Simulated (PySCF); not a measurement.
Al(F)2(NMe2) (C₂H₆AlF₂N), SMILES C[N](C)[Al]([F])[F].

Geometry: B3LYP-D3(BJ)/def2-SVP. The structure was generated by enumeration; whether it is a known compound was not checked. Other conformers were not sampled.

Calculation: TDA-PBE0/def2-SVPD in PySCF.

Vertical excitations.  State labels are in the subgroup C2v.

Problem. List the lowest excited states. (An estimate is asked for; the answer gives what the named calculation found.)

Solution. 
```json
[
 {"state": "S1", "symmetry": "B1", "energy (eV)": "4.71", "λ (nm)": "263", "f": "0.023", "main pairs": "HOMO→LUMO 99 %"},
 {"state": "S2", "symmetry": "A1", "energy (eV)": "6.36", "λ (nm)": "195", "f": "0.158", "main pairs": "HOMO→LUMO+1 95 %"},
 {"state": "S3", "symmetry": "B1", "energy (eV)": "6.53", "λ (nm)": "190", "f": "0.043", "main pairs": "HOMO→LUMO+2 99 %"},
 {"state": "S4", "symmetry": "A2", "energy (eV)": "6.90", "λ (nm)": "180", "f": "0.000", "main pairs": "HOMO→LUMO+3 98 %"},
 {"state": "S5", "symmetry": "B1", "energy (eV)": "7.71", "λ (nm)": "161", "f": "0.003", "main pairs": "HOMO→LUMO+4 80 %, HOMO→LUMO+5 17 %"},
 {"state": "S6", "symmetry": "B1", "energy (eV)": "7.97", "λ (nm)": "155", "f": "0.000", "main pairs": "HOMO→LUMO+5 81 %, HOMO→LUMO+4 16 %"},
 {"state": "S7", "symmetry": "A1", "energy (eV)": "8.02", "λ (nm)": "155", "f": "0.123", "main pairs": "HOMO−1→LUMO 88 %"},
 {"state": "S8", "symmetry": "A2", "energy (eV)": "8.29", "λ (nm)": "150", "f": "0.000", "main pairs": "HOMO→LUMO+6 96 %"},
 {"state": "S9", "symmetry": "A1", "energy (eV)": "8.33", "λ (nm)": "149", "f": "0.003", "main pairs": "HOMO→LUMO+7 89 %"},
 {"state": "S10", "symmetry": "B2", "energy (eV)": "8.49", "λ (nm)": "146", "f": "0.009", "main pairs": "HOMO→LUMO+9 99 %"},
 {"state": "T1", "symmetry": "B1", "energy (eV)": "4.35", "λ (nm)": "285", "f": "0", "main pairs": "HOMO→LUMO 96 %"},
 {"state": "T2", "symmetry": "A1", "energy (eV)": "5.30", "λ (nm)": "234", "f": "0", "main pairs": "HOMO→LUMO+1 97 %"},
 {"state": "T3", "symmetry": "B1", "energy (eV)": "6.35", "λ (nm)": "195", "f": "0", "main pairs": "HOMO→LUMO+2 98 %"},
 {"state": "T4", "symmetry": "A2", "energy (eV)": "6.76", "λ (nm)": "183", "f": "0", "main pairs": "HOMO→LUMO+3 97 %"}
]
```
Triplets are in the Tamm–Dancoff approximation.
